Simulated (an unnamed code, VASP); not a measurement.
# InP in two plane-wave programs

Aim: how closely do two programs agree when they are given the same cell, functional and k mesh? The cell is a member of a volume series, scaled by 0.985 from a relaxed one, so a pressure remains.

Calculated with the unnamed code; plane waves, with VASP 6.6.1 beside it; single point at HSE06.

### Step 1. The starting structure

Symmetry: F-43m, No. 216, cubic system. The conventional cell has a = 5.876 Å, b = 5.876 Å, c = 5.876 Å, α = 90.00°, β = 90.00°, γ = 90.00°. In has 4 P at 2.54 Å nearest. Nearest to P lie 4 In at 2.54 Å. Farther neighbours are not listed.

Coordinates:

```cif
data_structure
_symmetry_space_group_name_H-M 'F-43m'
_symmetry_Int_Tables_number 216
_cell_length_a 5.8761
_cell_length_b 5.8761
_cell_length_c 5.8761
_cell_angle_alpha 90.000
_cell_angle_beta 90.000
_cell_angle_gamma 90.000
_cell_volume 202.90
loop_
_atom_site_label
_atom_site_type_symbol
_atom_site_symmetry_multiplicity
_atom_site_Wyckoff_symbol
_atom_site_fract_x
_atom_site_fract_y
_atom_site_fract_z
_atom_site_occupancy
In1 In 4 a 0.00000 0.00000 0.00000 1
P1 P 4 c 0.25000 0.25000 0.25000 1
```

### Step 2. VASP: single point, HSE06

A single point gives forces, pressure and levels at one fixed geometry, so differences don't come from the geometry; what else differs is listed under the comparison.

Lines of VASP's logs that name or quote its potential files are left out.

The input asks for a relaxation, which ended at its first step since no free force or stress exceeded the threshold; so it serves as a single point.

File INCAR:

```
SYSTEM = InP
PREC = Accurate
ENCUT = 450
EDIFF = 1E-06
NELM = 100
ISMEAR = 0
SIGMA = 0.03
LREAL = .FALSE.
ALGO = Normal
LHFCALC = .TRUE.
AEXX = 0.25
GGA = PE
HFSCREEN = 0.2
LASPH = .TRUE.
NBANDS = 15
PRECFOCK = Fast
LORBIT = 11
LWAVE = .FALSE.
LCHARG = .FALSE.
KPAR = 8
IBRION = 2
NSW = 30
ISIF = 4
EDIFFG = -0.01
```

File POSCAR:

```
InP
1.0
    0.0000000000      2.9380673406      2.9380673406
    2.9380673406      0.0000000000      2.9380673406
    2.9380673406      2.9380673406      0.0000000000
In P
1 1
Direct
    0.0000000000      0.0000000000      0.0000000000
    0.7500000000      0.7500000000      0.7500000000
```

File KPOINTS:

```
Automatic mesh
0
Gamma
4 4 4
0 0 0
```

PAW data sets: In_d and P (PBE family, release 64).

Started as:

```sh
mpirun -np 8 vasp_std
```

Numbers of over 12 decimals in the logs are rounded to 6 here.

What it wrote:

```text
[banner, memory and clock lines left out]
running    8 mpi-ranks, on    1 nodes
 distrk:  each k-point on    1 cores,    8 groups
 distr:  one band on    1 cores,    1 groups

 POSCAR found type information on POSCAR InP
 POSCAR found :  2 types and       2 ions
|                                                                             |
|           W    W    AA    RRRRR   N    N  II  N    N   GGGG   !!!           |
|           W    W   A  A   R    R  NN   N  II  NN   N  G    G  !!!           |
|           W    W  A    A  R    R  N N  N  II  N N  N  G       !!!           |
|           W WW W  AAAAAA  RRRRR   N  N N  II  N  N N  G  GGG   !            |
|           WW  WW  A    A  R   R   N   NN  II  N   NN  G    G                |
|           W    W  A    A  R    R  N    N  II  N    N   GGGG   !!!           |
|                                                                             |
|     For optimal performance we recommend to set                             |
|       NCORE = 2 up to number-of-cores-per-socket                            |
|     NCORE specifies how many cores store one orbital (NPAR=cpu/NCORE).      |
|     This setting can greatly improve the performance of VASP for DFT.       |
|     The default, NCORE=1 might be grossly inefficient on modern             |
|     multi-core architectures or massively parallel machines. Do your        |
|     Unfortunately you need to use the default for GW and RPA                |
|     calculations (for HF NCORE is supported but not extensively tested      |
|     yet).                                                                   |
|                                                                             |

 LDA part: xc-table for (Slater+PW92), standard interpolation
 found WAVECAR, reading the header
 POSCAR, INCAR and KPOINTS ok, starting setup
 FFT: planning ... GRIDC
 FFT: planning ... GRID_SOFT
 FFT: planning ... GRID
 reading WAVECAR
 the WAVECAR file was read successfully
 initial charge from wavefunction
 entering main loop
       N       E                     dE             d eps       ncg     rms          rms(c)
DAV:   1    -0.992623813194E+01   -0.99262E+01   -0.50418E-01   320   0.114E+01    0.331E+00
DAV:   2    -0.993173427671E+01   -0.54961E-02   -0.54749E-02   307   0.211E+00    0.387E+00
DAV:   3    -0.992959243643E+01    0.21418E-02   -0.53898E-03   343   0.909E-01    0.288E+00
DAV:   4    -0.992921975273E+01    0.37268E-03   -0.95079E-04   312   0.358E-01    0.181E+00
DAV:   5    -0.992917868774E+01    0.41065E-04   -0.17719E-04   326   0.157E-01    0.112E+00
DAV:   6    -0.992916336376E+01    0.15324E-04   -0.19336E-05   289   0.649E-02    0.675E-01
DAV:   7    -0.992915766552E+01    0.56982E-05   -0.50270E-06   254   0.281E-02    0.407E-01
DAV:   8    -0.992915566414E+01    0.20014E-05   -0.16973E-06   282   0.119E-02    0.245E-01
DAV:   9    -0.992915593791E+01   -0.27377E-06   -0.55690E-07   176   0.616E-03
   1 F= -.99291559E+01 E0= -.99291559E+01  d E =-.992916E+01
 curvature:   0.00 expect dE= 0.000E+00 dE for cont linesearch  0.000E+00
 trial: gam= 0.00000 g(F)=  0.142E-41 g(S)=  0.883E-34 ort = 0.000E+00 (trialstep = 0.100E+01)
 search vector abs. value=  0.100E-09
 reached required accuracy - stopping structural energy minimisation
```

OUTCAR, selected parts (step 2):

```text
ion  position               nearest neighbor table
   1  0.000  0.000  0.000-   2 2.54   2 2.54   2 2.54   2 2.54
   2  0.750  0.750  0.750-   1 2.54   1 2.54   1 2.54   1 2.54

  LATTYP: Found a face centered cubic cell.
 ALAT       =     5.8761346812

 Subroutine GETGRP returns: Found 24 space group operations
 (whereof 24 operations were pure point group operations)

The static configuration has the point symmetry T_d .

 Found      8 irreducible k-points:

   k-points           NKPTS =      8   k-points in BZ     NKDIM =     64   number of bands    NBANDS=     15

   dimension x,y,z NGX =    30 NGY =   30 NGZ =   30
   dimension x,y,z NGXF=    60 NGYF=   60 NGZF=   60

   ENCUT  =  450.0 eV  33.07 Ry    5.75 a.u.   7.19  7.19  7.19*2*pi/ulx,y,z

   NELECT =      18.0000    total number of electrons

 k-points in reciprocal lattice and weights: Automatic mesh
   0.00000000  0.00000000  0.00000000       0.016
   0.25000000  0.00000000  0.00000000       0.125
   0.50000000  0.00000000  0.00000000       0.062
   0.25000000  0.25000000  0.00000000       0.094
   0.50000000  0.25000000  0.00000000       0.375
  -0.25000000  0.25000000  0.00000000       0.188
   0.50000000  0.50000000  0.00000000       0.047
  -0.25000000  0.50000000  0.25000000       0.094

  exchange ACFDT corr.  =         0.00000000  see jH, gK, PRB 81, 115126

 average (electrostatic) potential at core
       1 -89.5199       2 -79.2007

 E-fermi :   4.8451

 k-point     1 :       0.0000    0.0000    0.0000
  band No.  band energies     occupation
    ...
      5     -11.0474      2.00000
      6      -7.9851      2.00000
      7       4.6898      2.00000
      8       4.6898      2.00000
      9       4.6898      2.00000
     10       6.1952      0.00000
     11       9.6265      0.00000
     12       9.6265      0.00000
     13       9.6265      0.00000
     14      14.2661      0.00000
    ...

 k-point     2 :       0.2500    0.0000    0.0000
  band No.  band energies     occupation
    ...
      5     -11.0451      2.00000
      6      -7.2581      2.00000
      7       1.0272      2.00000
      8       4.0945      2.00000
      9       4.0945      2.00000
     10       7.2843      0.00000
     11      10.3711      0.00000
     12      10.3711      0.00000
     13      10.9398      0.00000
     14      14.2600      0.00000
    ...

 k-point     3 :       0.5000    0.0000    0.0000
  band No.  band energies     occupation
    ...
      5     -11.0353      2.00000
      6      -6.1360      2.00000
      7      -1.5129      2.00000
      8       3.6409      2.00000
      9       3.6409      2.00000
     10       6.9643      0.00000
     11      10.3618      0.00000
     12      10.3618      0.00000
     13      12.7373      0.00000
     14      15.2648      0.00000
    ...

  Total        0.3133782      0.3133782      0.3133782     -0.0000000     -0.0000000     -0.0000000
  in kB        9.8983814      9.8983814      9.8983814     -0.0000000     -0.0000000     -0.0000000
  external PRESSURE =       9.8983814 kB  Pullay stress =       0.0000000 kB

  energy-cutoff  :      450.00
  volume of cell :       50.72
      direct lattice vectors                 reciprocal lattice vectors
     0.000000000  2.938067341  2.938067341    -0.170179898  0.170179898  0.170179898
     2.938067341  0.000000000  2.938067341     0.170179898 -0.170179898  0.170179898
     2.938067341  2.938067341  0.000000000     0.170179898  0.170179898 -0.170179898

 POSITION                                       TOTAL-FORCE (eV/Angst)
 -----------------------------------------------------------------------------------
      0.00000      0.00000      0.00000        -0.000000     -0.000000     -0.000000
      4.40710      4.40710      4.40710         0.000000      0.000000      0.000000
 -----------------------------------------------------------------------------------
    total drift:                               -0.000111     -0.000091     -0.000057

  FREE ENERGIE OF THE ION-ELECTRON SYSTEM (eV)
  ---------------------------------------------------
  free  energy   TOTEN  =        -9.9291559379 eV

  energy  without entropy=       -9.9291559379  energy(sigma->0) =       -9.92915594

 reached required accuracy - stopping structural energy minimisation

 total charge
# of ion       s       p       d       tot
------------------------------------------
    1        0.830   0.783   9.917  11.530
    2        1.012   1.529   0.000   2.542
--------------------------------------------------
tot          1.842   2.313   9.917  14.072

[... 3 further parts left out ...]
```

### Step 3. The unnamed code: single point, HSE06

The unnamed code runs on its default PAW (the set named soft_2) files.

The same cell, functional, mesh and smearing now go to the unnamed code, which takes its cutoff from its data sets.

File input.yaml:

```yaml
crystal:
  lattice:
    - [0.0, 2.93806734, 2.93806734]
    - [2.93806734, 0.0, 2.93806734]
    - [2.93806734, 2.93806734, 0.0]
  atoms:
    - { symbol: In, position: [0.0, 0.0, 0.0] }
    - { symbol: P, position: [0.75, 0.75, 0.75] }
hamiltonian:
  xc: { exchange: pbe, correlation: pbe, exx: { coeff: 0.25, omega: 0.2 } }
  pseudopotentials: { kind: paw }
kpoints:
  mp_grid: { grid: [4, 4, 4] }
scf:
  occupations: { method: gaussian, width: 0.03 }
  n_extra_bands: 4
output:
  forces: true
  stress: true
  eigenvalues: true
```

Started as:

```sh
dft run input.yaml --threads 4 --pin off --max-ram 9216MiB --backend cpu --events-out ev --progress --plain --runs-dir out
```

What it wrote:

```text
Warning: output.stress: scf.convergence.dr2_threshold = 1e-7 eV (the SCF's general default) is looser than the 2e-10 eV advised for a printed stress (1e-10 eV for each atom of the cell: 2). What an SCF threshold leaves in a stress goes as its square root, and in the free energy as the threshold itself, and one threshold admits the most on a small cell: [figures from the program's tests cut] Set scf.convergence.dr2_threshold to 2e-10 eV or tighter. The threshold is an SCF's pass mark: one that does not reach it within its budget of iterations ends unconverged, or closes short of it on a stop that the run arms, and scf.convergence.dr2_threshold's page says what that costs each kind of run
Warning: output.stress: scf.exx.energy_threshold = 1e-6 eV is looser than the 2e-8 eV advised for a stress under a hybrid functional (1e-8 eV for each atom of the cell: 2). Every SCF of the exchange loop can meet its threshold on dr2 while the loop round them stops early: no threshold on dr2 bounds what that leaves in the stress. Set scf.exx.energy_threshold to 2e-8 eV or tighter. The threshold is the loop's pass mark: a loop that does not reach it within its budget of cycles ends unconverged, and scf.exx.energy_threshold's page has the law
scf.n_extra_bands = 4 over 9 filled bands (N_el = 18.0): the run solves 13 bands
Engine: dft, aarch64-unknown-linux-gnu
Pseudopotentials: kind: paw
Pseudopotential: In, paw, valence charge 13, recommended cutoff 420 eV (normal), In.paw
Pseudopotential: P, paw, valence charge 5, recommended cutoff 420 eV (normal), P.paw
Functional definition: unnamed
  parameter a_1 = 0.25
  parameter omega_1 = 0.2/angstrom
  exchange = pbe_x + (-a_1)*pbe_x_sr(omega_1) + a_1*exact_x_sr(omega_1)
  correlation = pbe_c
Crystal: 2 atoms, lattice volume = 50.724 Å³
Basis set: ecut = 420 eV, 965 PW (Γ), exchange–correlation on 60×60×60 points (8 copies of the dense FFT grid, shifted against one another)
Bands: 13, of which v1, the nominal top of the filled ones, is band 9 counted from 1 (8 counted from 0)
Symmetry: 24 space group operations
Space group: F-43m (ITA 216), of the structure as read, at distance tolerance 3.7e-5 Å
k-points: 8 of 64 (time reversal used)
Non-local potential: In, projectors of the file, l = 0: 2, l = 1: 2, l = 2: 2, l = 3: 2
Non-local potential: P, projectors of the file, l = 0: 2, l = 1: 2, l = 2: 2
PAW form: soft (Blöchl's): semilocal exchange-correlation on the pseudo side does not see the compensation charge
PAW frozen core: In, regenerated for the run's functional, and the local potential with it (the file was generated under x = pbe(κ = 0.804, μ = 0.219515), c = pbe(β = 0.066725))
PAW frozen core: P, regenerated for the run's functional, and the local potential with it (the file was generated under x = pbe(κ = 0.804, μ = 0.219515), c = pbe(β = 0.066725))
PAW one-centre angular grid: In, 590 points (default); XC on 64 Gauss nodes
PAW one-centre angular grid: P, 110 points (default); XC on 64 Gauss nodes
Initial density: superposition of atomic densities (neutral atoms: chi_scale 0, normalization atom), corrected by the library's trained network
Initial wavefunctions: pseudopotential atomic-orbital guess
Functional: x = pbe(κ = 0.804, μ = 0.219515), c = pbe(β = 0.066725), warm-up for x = pbe(κ = 0.804, μ = 0.219515) + 0.25 (exact − pbe) at short range (hse, ω = 0.2 Å⁻¹), c = pbe(β = 0.066725)
SCF iter   1: F=—  HF=-6353.879072 eV  |F-HF|=—  |Δ(HF+E_count)|=         —  Δρ=1.33e-3  dr2=8.53e-4  ethr=1.77e-3  ⟨swp⟩=7.2  Hψ=482  notcnv=0
preconditioner: auto → none  [insulator: Δε(μ)=0.659 eV  Ē_g=14.689 eV  σ=0.030 eV  W_gap=1.00  n_scr=14 (ndim 8)  ℏωp=22.1 eV  f_vac=0.021  D(μ)=0.00/eV (n_scr^D=0)]
iter 2 solved again at ethr=3.97e-7 eV; its pass at ethr=4.74e-6 eV (dr2=7.15e-5 eV) is discarded
SCF iter   2: F=—  HF=-6353.879159 eV  |F-HF|=—  |Δ(HF+E_count)|=   8.68e-5  Δρ=3.36e-4  dr2=7.21e-5  ethr=3.97e-7  ⟨swp⟩=2.9  Hψ=535  notcnv=0
SCF iter   3: F=-6353.879186 eV  HF=-6353.879170 eV  |F-HF|=1.60e-5  |Δ(HF+E_count)|=   1.09e-5  Δρ=1.90e-4  dr2=1.09e-5  ethr=3.97e-7  ⟨swp⟩=3.0  Hψ=185  notcnv=0
SCF 1 stopped early in 3 iterations: F = -6353.879186 eV  dr2 = 1.09e-5
  greatest PAW one-centre occupation: 0.981 electrons in one spin orbital (limit 2), on the In atom at site 0 (counted from 0), in its partial waves of l = 2
Initial density: handed on by an earlier stage of this run
Initial wavefunctions: those handed on with the density
Functional: x = pbe(κ = 0.804, μ = 0.219515) + 0.25 (exact − pbe) at short range (hse, ω = 0.2 Å⁻¹), c = pbe(β = 0.066725)
Exchange kernel: α = 0.2500, screened, ω = 0.2000 Å⁻¹, Wigner–Seitz truncation, v(0) = 1109.2119 eV·Å³, q-mesh 4×4×4, nearest image of the exchange supercell L = 16.62 Å, pair-density grid 18×18×18, without the augmentation charges, whose exchange is taken in its separable form by FFT convolution over the k-point mesh (sized by the pseudopotential files, 24×24×24 at the most), smooth part of the exact exchange by density-matrix convolution
Frozen-core exchange: fock
SCF iter   1: F=—  HF=-6358.419634 eV  |F-HF|=—  |Δ(HF+E_count)|=         —  Δρ=5.42e-3  dr2=8.96e-3  ethr=6.07e-7  ⟨swp⟩=7.9  Hψ=585  notcnv=0
preconditioner: auto → none  [insulator: Δε(μ)=1.449 eV  Ē_g=16.761 eV  σ=0.030 eV  W_gap=1.00  n_scr=14 (ndim 8)  ℏωp=22.1 eV  f_vac=0.019  D(μ)=0.00/eV (n_scr^D=0)]
SCF iter   2: F=—  HF=-6358.417513 eV  |F-HF|=—  |Δ(HF+E_count)|=   2.12e-3  Δρ=1.71e-3  dr2=1.54e-3  ethr=6.07e-7  ⟨swp⟩=4.0  Hψ=349  notcnv=0
SCF iter   3: F=—  HF=-6358.422597 eV  |F-HF|=—  |Δ(HF+E_count)|=   5.08e-3  Δρ=1.18e-3  dr2=4.07e-4  ethr=6.07e-7  ⟨swp⟩=4.9  Hψ=374  notcnv=0
SCF iter   4: F=—  HF=-6358.422512 eV  |F-HF|=—  |Δ(HF+E_count)|=   8.48e-5  Δρ=1.76e-4  dr2=1.74e-5  ethr=6.07e-7  ⟨swp⟩=3.0  Hψ=218  notcnv=0
SCF iter   5: F=-6358.422573 eV  HF=-6358.422574 eV  |F-HF|=8.12e-7  |Δ(HF+E_count)|=   6.18e-5  Δρ=1.01e-4  dr2=2.92e-6  ethr=5.84e-8  ⟨swp⟩=4.0  Hψ=244  notcnv=0
SCF 2 stopped early in 5 iterations: F = -6358.422573 eV  dr2 = 2.92e-6
  greatest PAW one-centre occupation: 0.983 electrons in one spin orbital (limit 2), on the In atom at site 0 (counted from 0), in its partial waves of l = 2
hybrid outer 1: dexx = +5.730e-3 eV, tail = 1.27e-5 eV
Exchange kernel: α = 0.2500, screened, ω = 0.2000 Å⁻¹, Wigner–Seitz truncation, v(0) = 1109.2119 eV·Å³, q-mesh 4×4×4, nearest image of the exchange supercell L = 16.62 Å, pair-density grid 18×18×18, without the augmentation charges, whose exchange is taken in its separable form by FFT convolution over the k-point mesh (sized by the pseudopotential files, 24×24×24 at the most), smooth part of the exact exchange by density-matrix convolution
Frozen-core exchange: fock
SCF iter   1: F=—  HF=-6358.422460 eV  |F-HF|=—  |Δ(HF+E_count)|=         —  Δρ=3.66e-5  dr2=4.21e-7  ethr=3.52e-7  ⟨swp⟩=4.8  Hψ=266  notcnv=0
preconditioner: auto → none  [insulator: Δε(μ)=1.508 eV  Ē_g=16.727 eV  σ=0.030 eV  W_gap=1.00  n_scr=14 (ndim 8)  ℏωp=22.1 eV  f_vac=0.019  D(μ)=0.00/eV (n_scr^D=0)]
SCF iter   2: F=—  HF=-6358.422460 eV  |F-HF|=—  |Δ(HF+E_count)|=   1.60e-7  Δρ=1.16e-5  dr2=6.03e-8  ethr=2.12e-9  ⟨swp⟩=4.0  Hψ=302  notcnv=0
SCF iter   3: F=—  HF=-6358.422460 eV  |F-HF|=—  |Δ(HF+E_count)|=   1.75e-7  Δρ=8.08e-6  dr2=2.69e-8  ethr=1.66e-10  ⟨swp⟩=4.0  Hψ=319  notcnv=0
SCF iter   4: F=-6358.422460 eV  HF=-6358.422460 eV  |F-HF|=4.10e-10  |Δ(HF+E_count)|=   9.48e-9  Δρ=1.34e-6  dr2=8.36e-10  ethr=1.36e-10  ⟨swp⟩=2.5  Hψ=189  notcnv=0
SCF 3 converged in 4 iterations: F = -6358.422460 eV  dr2 = 8.36e-10
  Residual-converged pass: ⟨swp⟩=3.2  Hψ=250  notcnv=0  max |occ|·‖R‖ = 2.2e-6 eV (tolerance 2.4e-6 eV)  dr2=8.27e-10  dr2_onsite=2.81e-10  max |Δocc| = 4.9e-282
hybrid outer 2: dexx = +1.844e-7 eV, tail = 3.65e-9 eV, Δε = 1.02e-3 eV (about 2.67e-5 eV left of the loop's levels)
hybrid SCF converged: 2 outer / 9 inner (+3 warm-up), last move |dexx| = 1.84e-7 eV, tail = 3.65e-9 eV
Stability not checked: this state was not tested for a lower state beside it, because the functional holds exact exchange (a hybrid, or Hartree-Fock), whose exchange loop this test does not read (fock_operator; see scf.lower_state_search)
Free energy (F): -6358.422460 eV
Frozen-core exchange: fock
Harris-Foulkes:  -6358.422460 eV  (|F-HF|=4.10e-10)
Internal energy: -6358.422460 eV  (E = F + TS)
E sigma→0 (E₀):  -6358.422460 eV
Fermi energy:    7.243026 eV
--- Per-component energies (eV) ---
  E_band       = -81.942606
  E_kinetic    = 313.904347
  E_local      = -1404.295609  (includes V_loc(G=0)·N_el)
  E_nonlocal   = 401.262899
  E_hartree    = 555.438845
  E_xc         = -220.449337
  E_vxc        = -128.178137  (∫ρ·V_xc dr)
  E_exx        = -40.773120  (= α·E_x^exact, valence–valence)
  E_paw        = -4746.383494  (= ΣΔE_a)
  E_vpaw       = -293.967871  (= ΣTr[D̂ρ^β])
  E_aug_tail   = 0.000030  (compensation charges beyond the density's cutoff)
  E_ewald      = -1217.564208
  E_core_change = 0.437182  (= ΣΔE_core)
  E_smearing   = -0.000000  (= −TS)
  E_closure    = 0.000006  (closes the sum)
  Σ components = -6358.422460   (vs F -6358.422460, Δ=0.00e0)
--- Forces (eV/Å), atoms counted from 1 ---
  atom   1  In    -0.00000000     0.00000000    -0.00000000
  atom   2  P      0.00000000    -0.00000000     0.00000000
  max |Σ_I F_I| component: 1.48e-16 eV/Å
--- Stress (GPa, compression-positive) ---
        1.111335      -0.000000      -0.000000
        0.000000       1.111335       0.000000
       -0.000000       0.000000       1.111335
  P = ⅓ Tr σ = 1.1113 GPa (11.113 kbar)
--- Band table (eV; the first three rows and the last of 8) ---
  k-point 0: bands = [... 5 lower, -6.1823, 6.4887, 6.4887, 6.4887, 7.9967, 11.4213, 11.4213, 11.4213]
  k-point 1: bands = [... 5 lower, -5.4562, 2.8261, 5.8929, 5.8929, 9.0835, 12.1652, 12.1652, 12.7354]
  k-point 2: bands = [... 5 lower, -4.3341, 0.2851, 5.4387, 5.4387, 8.7638, 12.1565, 12.1565, 14.5342]
  k-point 7: bands = [... 5 lower, -3.5486, 0.4603, 3.3005, 3.3765, 11.5506, 11.8841, 12.9912, 13.5408]
```

Wall time 5.6 s (4 threads of Arm Neoverse V1, shared host); peak memory 0.65 GiB; 18 s of CPU time.

The run ends at a pressure of 1.11 GPa.

### Step 4. Comparison

Known differences besides the PAW data sets themselves: exact exchange at q = 0 is treated differently, which shows on coarse meshes; VASP keeps PBE cores, the unnamed code makes them for the functional; the cutoff is 420 eV in the unnamed code and 450 eV in VASP; VASP takes a coarser grid for exact exchange (PRECFOCK = Fast). Total energies have different zeros and are not compared.

The two programs side by side:

| quantity | unnamed code | VASP | difference |
| --- | --- | --- | --- |
| pressure (GPa) | 1.11 | 0.99 | +0.12 |
| gap on the k mesh (eV) | 1.508 | 1.505 | +0.003 |

The unnamed code's pressure holds a Pulay correction of 0.04 GPa; VASP's holds none.

### Step 5. What came out

```yaml
difference_in_gap_on_the_k_mesh_single_point_hse06_volume_scaled_by_0p985: 0.0026 eV
```

What this shows: The difference in gap on the k mesh is 0.0026 eV (single point, HSE06), within the 0.08 eV picked in this series as the mark of a large difference. How closely two codes agree says nothing of how well the functional describes the real material.

[Lines on the potential files, build, host, timing and source positions are cut from VASP's logs without a mark.]

[Logs are printed without paths, hosts, clocks, repeated set-up lines and the standing remarks that a program may print on its own settings, such as how far it seeks lower states.]

[Hosts, paths, dates, database ids (printed as entryN), source tags and the programs' standing remarks are cut or masked in the printed files.]
